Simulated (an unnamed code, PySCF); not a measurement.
Bond stretch in HCl, singlet.

- RKS-PBE = restricted PBE/cc-pVTZ run with the unnamed code
- UKS-PBE = unrestricted PBE/cc-pVTZ in the unnamed code
- RKS-BHandHLYP = restricted BHandHLYP/cc-pVTZ (PySCF 2.14.0)
- MRCISD+Q = FIC MRCISD+Q on CASSCF(8,5)/cc-pVTZ, frozen core run with the unnamed code

Energies relative to the lowest point of each curve near equilibrium, in kJ/mol; the last columns give the difference from MRCISD+Q:

```csv
R / Å,RKS-PBE,UKS-PBE,RKS-BHandHLYP,MRCISD+Q,RKS-PBE − MRCISD+Q,UKS-PBE − MRCISD+Q,RKS-BHandHLYP − MRCISD+Q
0.95,340.9,340.9,323.5,328.0,12.8,12.8,-4.6
1.01,202.1,202.1,187.7,191.0,11.1,11.1,-3.4
1.10,76.9,76.9,67.1,69.2,7.7,7.7,-2.1
1.14,44.2,44.2,36.5,38.2,6.0,6.0,-1.7
1.22,8.2,8.2,4.9,5.6,2.6,2.6,-0.8
1.26,1.3,1.3,0.2,0.5,0.9,0.9,-0.3
1.28,0.0,0.0,0.0,0.0,0.0,0.0,0.0
1.32,1.0,1.0,3.2,2.7,-1.7,-1.7,0.6
1.33,1.9,1.9,4.7,4.0,-2.1,-2.1,0.7
1.40,14.1,14.1,20.9,18.9,-4.8,-4.8,2.0
1.49,40.7,40.7,52.8,48.7,-8.0,-8.0,4.0
1.57,70.4,70.4,87.2,80.9,-10.4,-10.4,6.4
1.73,137.1,137.1,163.4,150.6,-13.6,-13.6,12.8
1.93,220.3,220.3,258.8,233.5,-13.3,-13.3,25.2
2.10,284.3,284.3,333.2,292.7,-8.3,-8.3,40.5
2.29,346.1,342.9,406.5,343.5,2.7,-0.6,63.0
2.59,422.5,392.0,500.5,393.2,29.3,-1.2,107.3
2.81,464.0,410.4,554.2,412.2,51.8,-1.7,142.1
3.13,507.3,425.3,613.9,425.2,82.1,0.1,188.7
3.51,540.0,434.0,663.2,430.6,109.3,3.4,232.6
3.80,555.7,437.5,689.7,432.0,123.7,5.5,257.7
4.48,575.1,441.0,728.3,432.9,142.2,8.1,295.4
5.07,582.0,441.9,746.6,433.0,149.0,8.9,313.6
```

RKS-PBE is furthest from MRCISD+Q at 5.07 (149.0 kJ/mol, above); its mean absolute difference over the points is 34.5 kJ/mol.

UKS-PBE is furthest from MRCISD+Q at 1.73 (-13.6 kJ/mol, below); its mean absolute difference over the points is 5.8 kJ/mol.

RKS-BHandHLYP is furthest from MRCISD+Q at 5.07 (313.6 kJ/mol, above); its mean absolute difference over the points is 74.1 kJ/mol.

The restricted form behind RKS-PBE, RKS-BHandHLYP keeps the bonding electrons paired and can't separate into open-shell fragments. The unrestricted determinant behind UKS-PBE is spin-contaminated at 2.29 to 5.07 Å (<S²> up to 1.0, against 0.00 for a pure singlet). At the longest distance RKS-BHandHLYP leaves fractional charges on the fragments, a sign of delocalisation error or of the restricted form.
